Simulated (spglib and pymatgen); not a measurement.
**HoH$_{3}$O$_{3}$: one structure**

The cell below is in an arbitrary setting: basis, origin, orientation and order of atoms are not standard.

```
CELL_PARAMETERS angstrom
      3.16111     5.47520     3.52553
     -3.16111     5.47520     0.00000
     -3.16111     5.47520     3.52553
ATOMIC_POSITIONS crystal
  H  0.46178 0.76487 0.53327
  H  0.74179 0.82247 0.75325
  H  0.46299 0.18367 0.53205
  H  0.32298 0.40487 0.17206
  H  0.74058 0.40366 0.75447
  H  0.88058 0.18246 0.11446
  Ho 0.26845 0.87700 0.22660
  Ho 0.93512 0.71033 0.05993
  O  0.51682 0.64595 0.47822
  O  0.20407 0.23091 0.29097
  O  0.91454 0.45871 0.58051
  O  0.28903 0.12863 0.70601
  O  0.68674 0.94138 0.80830
  O  0.99950 0.35642 0.99555
```

Question: What is the symmetry of this crystal? Give space group, standard cell and sites.

Answer: Hexagonal, point group 6/m, Pearson symbol hP14; the primitive cell holds 14 atoms. Sites, in one of the equivalent choices of origin:

Space group P6₃/m (No. 176); a = b = 6.322 Å, c = 3.526 Å, α = β = 90.00°, γ = 120.00°

| atom | site | symmetry | x | y | z |
|---|---|---|---|---|---|
| Ho | 2c | -6.. | 0.3333 | 0.6667 | 0.2500 |
| H | 6h | m.. | 0.2788 | 0.1388 | 0.2500 |
| O | 6h | m.. | 0.3977 | 0.3128 | 0.2500 |

Coordinates from mp-24075 of the Materials Project (computed, not measured). Worked out with spglib and pymatgen to 0.01 Å.
